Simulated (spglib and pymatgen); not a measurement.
An unreduced description of a crystal follows.

```cif
data_Al2CeLaO6
_chemical_formula_sum 'Al2 Ce1 La1 O6'
_space_group_name_H-M_alt 'P 1'
_space_group_IT_number 1
_cell_length_a 9.30928
_cell_length_b 3.79530
_cell_length_c 8.50049
_cell_angle_alpha 63.482
_cell_angle_beta 123.303
_cell_angle_gamma 65.940
loop_
_space_group_symop_operation_xyz
  'x, y, z'
loop_
_atom_site_label
_atom_site_type_symbol
_atom_site_fract_x
_atom_site_fract_y
_atom_site_fract_z
_atom_site_occupancy
Al1 Al 0.97073 0.38804 0.15308 1
Al2 Al 0.97073 0.88594 0.65518 1
Ce1 Ce 0.47073 0.13699 0.40413 1
La1 La 0.47073 0.63699 0.90413 1
O1 O 0.97073 0.13699 0.40413 1
O2 O 0.97073 0.38595 0.65517 1
O3 O 0.97073 0.63699 0.90413 1
O4 O 0.47073 0.38803 0.65309 1
O5 O 0.97073 0.88803 0.15309 1
O6 O 0.47073 0.88595 0.15517 1
```

Q: Find the space group, the conventional cell and the occupied Wyckoff positions.

A: Tetragonal, point group 4/mmm, Pearson symbol tP10; the primitive cell holds 10 atoms. Sites, in one of the equivalent choices of origin:

Space group P4/mmm (No. 123); a = b = 3.7953 Å, c = 7.6062 Å, α = β = γ = 90.00°

| atom | site | symmetry | x | y | z |
|---|---|---|---|---|---|
| La | 1d | 4/mmm | 0.5000 | 0.5000 | 0.5000 |
| Ce | 1c | 4/mmm | 0.5000 | 0.5000 | 0.0000 |
| Al | 2g | 4mm | 0.0000 | 0.0000 | 0.2490 |
| O | 1a | 4/mmm | 0.0000 | 0.0000 | 0.0000 |
| O | 1b | 4/mmm | 0.0000 | 0.0000 | 0.5000 |
| O | 4i | 2mm. | 0.0000 | 0.5000 | 0.2490 |

Structure: Materials Project mp-1222911, relaxed with DFT. By spglib and pymatgen, symprec 0.01 Å.
